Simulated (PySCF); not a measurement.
Gas-phase reaction: 2 BH₂ + F₂ = 2 BH₂F

Method: PySCF energies plus ideal-gas RRHO corrections (1 bar). S°(298 K) at PBE0/def2-TZVP differs from the NASA 1993 table for BH₂ (+14 J/mol/K); whether the harmonic model or the table's entry is off was not settled. † marks an energy on the PBE0/def2-TZVP geometry and frequencies; other levels use their own. MP2 and CCSD(T) freeze the core. 6-31G* has spherical d functions here. Open shells (unrestricted): BH₂ (multiplicity 2); the rest are closed-shell singlets. B3LYP is the form with VWN-RPA correlation. BH₂F: computed as isolated molecules; such fragments, hydroxides, amides, oligomers or adducts are transient or little studied in the gas. MP2 isn't extrapolated to the basis-set limit; its ΔH°(298 K) is -1290.3 kJ in def2-SVP and -1288.3 kJ in def2-TZVPP. CCSD(T) isn't extrapolated to the basis-set limit; its ΔH°(298 K) is -1257.7 kJ in def2-SVP and -1252.6 kJ in def2-TZVPP. The harmonic model lacks anharmonicity and excited electronic states, which grow with temperature; levels with a mode under 35 cm⁻¹ are left out.

```tsv
level	ΔE electronic, kJ	ΔH°(298 K), kJ	ΔS°(298 K), J/K	ΔG°(2000 K), kJ
B3LYP/6-31G*	-1277	-1248	-146	-937
CCSD(T)/def2-SVP†	-1285	-1258	-145	-950
CCSD(T)/def2-TZVPP†	-1280	-1253	-145	-944
M06-2X/def2-TZVP†	-1308	-1280	-145	-972
MP2/def2-SVP†	-1318	-1290	-145	-982
MP2/def2-TZVPP†	-1316	-1288	-145	-980
PBE0/def2-QZVP†	-1273	-1245	-145	-937
ωB97X-V/def2-TZVP†	-1287	-1259	-145	-951
```
ΔH° is lowest at MP2/def2-SVP† and highest at PBE0/def2-QZVP†. No reference value is set beside these.
